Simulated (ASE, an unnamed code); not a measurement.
composition Ge5Sb27, cell Ge10Sb54, held well above this temperature first, at a temperature that wasn't checked against the liquidus, so perhaps supercooled [in the run: it was liquid; mean temperature 803 K (target 780 K); density 5.89 g/cm³, volume +7 % from the start cell's], 780 K. 24 frames were taken from MD with the unnamed code with PBE and computed both with PBE and with the machine-learned potential CHGNet 0.3.0 (ASE).

- plane-wave cutoff: 370 eV
- k-points: one point, (1/4, 1/4, 1/4)
- Fermi-Dirac width: 0.086 eV
- spin: not polarised; no spin-orbit coupling

The cell was prepared with CHGNet: 80 FIRE steps from the random lattice; melt: 1200 steps of 3.0 fs, 1470 K, NVT (Langevin); cool: 300 steps of 3.0 fs, 1470 to 994 K, NVT (Langevin); cool: 600 steps of 3.0 fs, 994 to 780 K, Langevin with a Berendsen-type barostat every 10 steps; settle: 1200 steps of 3.0 fs, 780 K, Langevin with a Berendsen-type barostat every 10 steps; hold: 300 steps, 780 K, NVT (Langevin) at the mean cell. DFT then ran 330 Langevin steps, with the cell rescaled towards the target pressure between stages. The atoms began on random sites, so units and networks may differ from a laboratory melt's. On the run's last frame a denser k-mesh moved the forces by 0.070 eV/Å rms, the static pressure by 0.00 GPa and the free energy by 5 meV/atom, which is about how far such values are converged. Warnings of the run: stress scf threshold loose, symmetry auto disabled.

Q: How well does the machine-learned potential reproduce the DFT forces, energies and pressure here?

A: 
rms force component in DFT: 0.45 eV/Å
rms force difference, CHGNet less DFT: 0.285 eV/Å
relative force difference: 64 %
slope of CHGNet against DFT forces: 0.47
rms difference of relative energies: 5.8 meV/atom
spread of DFT energies over the frames: 8.3 meV/atom
static pressure, CHGNet less DFT: -0.55 GPa
force difference by element: Ge 0.293, Sb 0.284 eV/Å
Forces are off by 64 % of their rms size; a slope under 1 means that the potential is too soft. The potential was trained on another code's PBE and PBE+U relaxation paths of database crystals (MPtrj), so part of the difference is that of settings: a denser k-mesh moves the DFT forces of one frame by 0.070 eV/Å rms and its pressure by 0.00 GPa.
